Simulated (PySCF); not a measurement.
Gas-phase reaction: 6 CS + S₆ ⇌ 6 CS₂

Energies from PySCF, thermal terms from the rigid-rotor harmonic-oscillator model, ideal gas at 1 bar. † marks an energy on the PBE0/def2-TZVP geometry and frequencies; other levels use their own. MP2 freezes the core. All species are closed-shell singlets. MP2 isn't extrapolated to the basis-set limit.

ωB97M-V/def2-TZVP† gives ΔH°(298 K) = -1098 kJ.

### Question
What do r2SCAN/def2-TZVP†, PBE0/def2-TZVP, MP2/def2-SVP† give?

### Answer
r2SCAN/def2-TZVP†: -1351 kJ; PBE0/def2-TZVP: -1284 kJ; MP2/def2-SVP†: -1418 kJ. For scale, ΔH°(298 K) is -1098 kJ at this level, -1122 kJ at ωB97X-V/def2-TZVP†, and runs from -1433 to -991 kJ over the 19 levels computed.
